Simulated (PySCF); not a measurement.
Gas-phase reaction: 5 InH + 4 HCl = 2 InCl2 + 3 InH3

Computed with PySCF and rigid-rotor harmonic-oscillator thermochemistry at 1 bar. † marks an energy on the PBE0/def2-TZVP geometry and frequencies. Open shells (unrestricted): InCl2 (multiplicity 2); the rest are closed-shell singlets. B3LYP is the form with VWN-RPA correlation. In: scalar-relativistic def2 core potential, no spin-orbit coupling. InH, InCl2, InH3: computed as isolated molecules; such fragments, hydroxides, amides, oligomers or adducts are transient or little studied in the gas.

| level | ΔH°(298 K), kJ |
|---|---|
| B3LYP/def2-TZVP† | ___ |
| PBE/def2-TZVP† | -317 |
| PBE0/def2-QZVP† | -348 |
| PBE0/def2-SVP† | -355 |
| ωB97M-V/def2-TZVP† | ___ |

### Question
Fill in the missing entries.

### Answer

- B3LYP/def2-TZVP†, ΔH°(298 K), kJ: -265
- ωB97M-V/def2-TZVP†, ΔH°(298 K), kJ: -367
